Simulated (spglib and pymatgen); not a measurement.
# Mg3Cu2(AsO4)3 in C2/c

Space group C2/c (No. 15); a = 12.062 Å, b = 13.049 Å, c = 6.823 Å, α = 90.00°, β = 113.00°, γ = 90.00°

```
atom  site  symmetry       x       y       z
----  ----  --------  ------  ------  ------
Mg      4e         2  0.0000  0.2566  0.2500
Mg      8f         1  0.2133  0.1574  0.1205
Cu      4a        -1  0.0000  0.0000  0.0000
Cu      4e         2  0.0000  0.5030  0.2500
As      8f         1  0.2322  0.1178  0.6235
As      4e         2  0.0000  0.7131  0.2500
O       8f         1  0.4646  0.2840  0.0217
O       8f         1  0.1146  0.3902  0.3145
O       8f         1  0.1687  0.0029  0.1114
O       8f         1  0.1612  0.1726  0.3773
O       8f         1  0.2851  0.3106  0.1795
O       8f         1  0.3929  0.1189  0.2352
```

Problem. How many optical modes are there at Γ, of which symmetry, and which show in IR and Raman spectra?

Solution. Point group 2/m, 40 atoms in the primitive cell, 120 modes. Γ = 27Ag + 30Bg + 30Au + 33Bu. Acoustic: Au + 2Bu. IR active: 29Au + 31Bu. Raman active: 27Ag + 30Bg. Silent: none. (Labels as in phonopy's character tables, standard setting.)

Coordinates from mp-1210695 of the Materials Project (computed, not measured). (spglib and pymatgen; tolerance 0.01 Å.)
